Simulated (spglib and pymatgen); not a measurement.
Space group P4/mbm (No. 127); a = b = 6.728 Å, c = 5.962 Å, α = β = γ = 90.00°

| atom | site | symmetry | x | y | z |
|---|---|---|---|---|---|
| Ba | 2a | 4/m.. | 0.0000 | 0.0000 | 0.0000 |
| Sm | 4h | m.2m | 0.1738 | 0.3262 | 0.5000 |
| Pd | 2d | m.mm | 0.0000 | 0.5000 | 0.0000 |
| O | 2b | 4/m.. | 0.5000 | 0.5000 | 0.5000 |
| O | 8k | ..m | 0.3595 | 0.1405 | 0.2549 |

Q: Describe the stacking of atomic layers parallel to (110) and the surface mesh of an ideal cut.

A: Surface mesh 5.962 Å × 9.515 Å, angle 90.0°, area 56.73 Å². The stacking repeats (up to a lateral shift) every 4.758 Å. Layers (atoms within 0.1 Å grouped), per mesh:

```tsv
layer	height (Å)	atoms	formal charge	gap to next (Å)
1	0.00	O2	-4	0.32
2	0.32	Sm	+3	0.73
3	1.04	Ba2 O2	0	0.73
4	1.77	Sm	+3	0.32
5	2.08	O2	-4	1.34
6	3.42	O4 Sm2 Pd2	+2	1.34
```

With formal charges Ba +2, Sm +3, Pd +2, O -2: the layers are charged, but a repeat unit that starts at layer 3 has no dipole, Tasker type II (non-polar for that cut).

The structure is the DFT-relaxed one (GGA, GGA+U or r2SCAN) of Materials Project entry mp-8515. By spglib and pymatgen, symprec 0.01 Å.
